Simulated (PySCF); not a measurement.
Gas-phase reaction: 2 ethylsilane + 2 O = H₂SiO + H₃SiOH + C₄H₁₀ (n-butane)

Energies from PySCF, thermal terms from the rigid-rotor harmonic-oscillator model, ideal gas at 1 bar. † marks an energy on the PBE0/def2-TZVP geometry and frequencies; other levels use their own. MP2 freezes the core. Open shells (unrestricted): O (multiplicity 3); the rest are closed-shell singlets. Spin-orbit splitting is ignored; it lowers the true energy and changes the entropy of O. H₂SiO, H₃SiOH: computed as isolated molecules; such fragments, hydroxides, amides, oligomers or adducts are transient or little studied in the gas. MP2 isn't extrapolated to the basis-set limit.

MP2/def2-SVP† gives ΔH°(298 K) = -879 kJ.

Q: What do HF/def2-TZVP†, PBE/def2-SVP, ωB97M-V/def2-TZVP† give?

A: HF/def2-TZVP†: -483 kJ; PBE/def2-SVP: -940 kJ; ωB97M-V/def2-TZVP†: -917 kJ. For scale, ΔH°(298 K) is -879 kJ at this level, -917 kJ at ωB97M-V/def2-TZVP†, and runs from -1872 to -421 kJ over the 18 levels computed.
